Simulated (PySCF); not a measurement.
Gas-phase reaction: Ga(OH)3 → GaH + 2 H + 3 O

Method: PySCF energies (xtb for GFN2) plus ideal-gas RRHO corrections (1 bar). † marks an energy on the PBE0/def2-TZVP geometry and frequencies; other levels use their own. MP2 and CCSD(T) freeze the core. 6-31G* has spherical d functions here. Open shells (unrestricted): H (multiplicity 2), O (multiplicity 3, electronic degeneracy 9); the rest are closed-shell singlets. GFN2 has no spin-polarisation term. Spin-orbit splitting is ignored; it lowers the true energy and changes the entropy of O. B3LYP is the form with VWN-RPA correlation. Ga: all electrons, no relativistic terms. Ga(OH)3, GaH: computed as isolated molecules; such fragments, hydroxides, amides, oligomers or adducts are transient or little studied in the gas. MP2 isn't extrapolated to the basis-set limit; its ΔH°(298 K) is 2067.3 kJ in def2-SVP and 2201.6 kJ in def2-TZVPP. CCSD(T) isn't extrapolated to the basis-set limit; its ΔH°(298 K) is 1959.1 kJ in def2-SVP and 2083.4 kJ in def2-TZVPP. The harmonic model lacks anharmonicity and excited electronic states, which grow with temperature; levels with a mode under 35 cm⁻¹ are left out.

| level | ΔE electronic, kJ | ΔH°(298 K), kJ | ΔS°(298 K), J/K | ΔG°(1000 K), kJ |
|---|---|---|---|---|
| B3LYP/6-31G* | 2055 | 1979 | 596 | 1371 |
| CCSD(T)/def2-TZVPP† | 2161 | 2083 | 598 | 1473 |
| GFN2-xTB | 3276 | 3205 | 593 | 2601 |
| HF/6-31G* | 1320 | 1238 | 602 | 623 |
| M06-2X/def2-TZVP† | 2220 | 2143 | 598 | 1533 |
| MP2/def2-SVP† | 2144 | 2067 | 598 | 1457 |
| PBE/def2-SVP | 2228 | 2155 | 595 | 1548 |
| PBE0/def2-QZVP† | 2164 | 2087 | 598 | 1477 |
| ωB97X-V/def2-TZVP† | 2187 | 2110 | 598 | 1500 |
ΔH° is lowest at HF/6-31G* and highest at GFN2-xTB. No reference value is set beside these.
